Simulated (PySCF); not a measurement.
Al2H8N2O4, neutral, multiplicity 1.

```xyz
16

Al     0.0000     0.0000     1.3946
Al     0.0000     0.0000    -1.3946
N     -1.3431     0.1629     0.0000
H     -2.0581    -0.5637     0.0000
H     -1.8220     1.0647     0.0000
O      0.0169     1.5152     2.2084
H      0.5612     1.6946     2.9755
O     -0.0169    -1.5152     2.2084
H     -0.5612    -1.6946     2.9755
N      1.3431    -0.1629     0.0000
H      1.8220    -1.0647     0.0000
H      2.0581     0.5637     0.0000
O      0.0169     1.5152    -2.2084
H      0.5612     1.6946    -2.9755
O     -0.0169    -1.5152    -2.2084
H     -0.5612    -1.6946    -2.9755
```

Geometry: PBE0-D3(BJ)/def2-SVP. The isomer is the one that the SMILES or the coordinates give; other isomers of the formula were not compared. Other conformers were not sampled.

The numbers are results of B3LYP/pcSseg-1 run with PySCF, not measurements. Non-relativistic, no solvent.

Computed absolute GIAO shielding of each atom: isotropic value and principal components (ppm):
```json
[
 {"atom": "Al1", "σ(iso)": "477.0", "σ11": "435.8", "σ22": "468.5", "σ33": "526.7", "span": "90.9"},
 {"atom": "Al2", "σ(iso)": "477.0", "σ11": "435.8", "σ22": "468.5", "σ33": "526.7", "span": "90.9"},
 {"atom": "N3", "σ(iso)": "235.5", "σ11": "227.5", "σ22": "231.5", "σ33": "247.5", "span": "20.0"},
 {"atom": "H4", "σ(iso)": "31.2", "σ11": "25.9", "σ22": "26.1", "σ33": "41.6", "span": "15.7"},
 {"atom": "H5", "σ(iso)": "30.7", "σ11": "25.3", "σ22": "26.0", "σ33": "40.8", "span": "15.4"},
 {"atom": "O6", "σ(iso)": "312.1", "σ11": "280.7", "σ22": "311.0", "σ33": "344.6", "span": "63.9"},
 {"atom": "H7", "σ(iso)": "30.8", "σ11": "23.0", "σ22": "24.0", "σ33": "45.5", "span": "22.5"},
 {"atom": "O8", "σ(iso)": "312.1", "σ11": "280.7", "σ22": "311.0", "σ33": "344.6", "span": "63.9"},
 {"atom": "H9", "σ(iso)": "30.8", "σ11": "23.0", "σ22": "24.0", "σ33": "45.5", "span": "22.5"},
 {"atom": "N10", "σ(iso)": "235.5", "σ11": "227.5", "σ22": "231.5", "σ33": "247.5", "span": "20.0"},
 {"atom": "H11", "σ(iso)": "30.7", "σ11": "25.3", "σ22": "26.0", "σ33": "40.8", "span": "15.4"},
 {"atom": "H12", "σ(iso)": "31.2", "σ11": "25.9", "σ22": "26.1", "σ33": "41.6", "span": "15.7"},
 {"atom": "O13", "σ(iso)": "312.1", "σ11": "280.7", "σ22": "311.0", "σ33": "344.6", "span": "63.9"},
 {"atom": "H14", "σ(iso)": "30.8", "σ11": "23.0", "σ22": "24.0", "σ33": "45.5", "span": "22.5"},
 {"atom": "O15", "σ(iso)": "312.1", "σ11": "280.7", "σ22": "311.0", "σ33": "344.6", "span": "63.9"},
 {"atom": "H16", "σ(iso)": "30.8", "σ11": "23.0", "σ22": "24.0", "σ33": "45.5", "span": "22.5"}
]
```
